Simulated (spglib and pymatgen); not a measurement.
**Cr$_{2}$CoO$_{4}$: one structure**

An unreduced description of a crystal follows.

```yaml
crystal:
  lattice:
    - [3.33219, -4.68585, -1.33231]
    - [-2.55045, -3.79861, 6.98121]
    - [-8.53625, 3.93953, 4.01495]
  atoms:
    - { symbol: Co, position: [0.87674, 0.02373, 0.27637] }
    - { symbol: Co, position: [0.37674, 0.77373, 0.27637] }
    - { symbol: Cr, position: [0.62674, 0.39873, 0.77637] }
    - { symbol: Cr, position: [0.12674, 0.39873, 0.27637] }
    - { symbol: Cr, position: [0.62674, 0.39873, 0.27637] }
    - { symbol: Cr, position: [0.12674, 0.89873, 0.77637] }
    - { symbol: O, position: [0.55870, 0.18275, 0.73101] }
    - { symbol: O, position: [0.05870, 0.16007, 0.73101] }
    - { symbol: O, position: [0.10406, 0.63739, 0.27637] }
    - { symbol: O, position: [0.64942, 0.63739, 0.27637] }
    - { symbol: O, position: [0.19478, 0.63739, 0.82173] }
    - { symbol: O, position: [0.69478, 0.61471, 0.82173] }
    - { symbol: O, position: [0.60406, 0.16007, 0.27637] }
    - { symbol: O, position: [0.14942, 0.16007, 0.27637] }
```

Task: Find the space group, the conventional cell and the occupied Wyckoff positions.

Result: Cubic, point group m-3m, Pearson symbol cF56, spinel structure; the primitive cell holds 14 atoms. Sites, in one of the equivalent choices of origin:

Space group Fd-3m, origin choice 1 (No. 227); a = 8.347 Å, b = 8.347 Å, c = 8.347 Å, α = 90.00°, β = 90.00°, γ = 90.00°

```
atom  site  symmetry       x       y       z
----  ----  --------  ------  ------  ------
Cr     16d      .-3m  0.6250  0.6250  0.6250
Co      8a      -43m  0.0000  0.0000  0.0000
O      32e       .3m  0.3863  0.3863  0.3863
```

Coordinates from mp-20758 of the Materials Project (computed, not measured). Worked out with spglib and pymatgen to 0.01 Å.
